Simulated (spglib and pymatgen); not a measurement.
Simulated powder pattern, Cu Kα, λ = 1.54184 Å (kinematic, ideal powder, no thermal factors, no anomalous dispersion; the 14 strongest lines at most, above 1 %, up to 2θ = 90°):

```csv
2θ (°),I/Imax (%)
18.53,33
25.47,9.6
30.33,48
30.51,100
35.70,32
40.15,9.1
43.56,27
47.47,9.3
47.65,19
54.11,19
54.23,20
57.65,18
63.50,18
88.24,11
```

Task: Pick the candidate that matches the pattern.
A. Ba2LaIrO6, P2₁/c (No. 14), a = 6.1309 Å, b = 6.1029 Å, c = 10.5859 Å, α = γ = 90.00°, β = 125.20°
B. Ba3ZnRu2O9, P6₃/mmc (No. 194), a = b = 5.8614 Å, c = 14.4319 Å, α = β = 90.00°, γ = 120.00°
C. Ba3ZnIr2O9, P6₃/mmc (No. 194), a = b = 5.8598 Å, c = 14.4781 Å, α = β = 90.00°, γ = 120.00°
D. Sr4Zn(IrO4)3, P-1 (No. 2), a = 5.6431 Å, b = 5.6740 Å, c = 7.9644 Å, α = 89.57°, β = 89.91°, γ = 89.95°

Result: C, Ba3ZnIr2O9, P6₃/mmc (No. 194), a = b = 5.8598 Å, c = 14.4781 Å, α = β = 90.00°, γ = 120.00°

Other candidates: Ba2LaIrO6, DFT-relaxed, Materials Project mp-1188273; Sr4Zn(IrO4)3, DFT-relaxed, Materials Project mp-1218538; Ba3ZnRu2O9, DFT-relaxed, Materials Project mp-17137.

Coordinates from mp-542939 of the Materials Project (computed, not measured). Worked out with spglib and pymatgen to 0.01 Å.
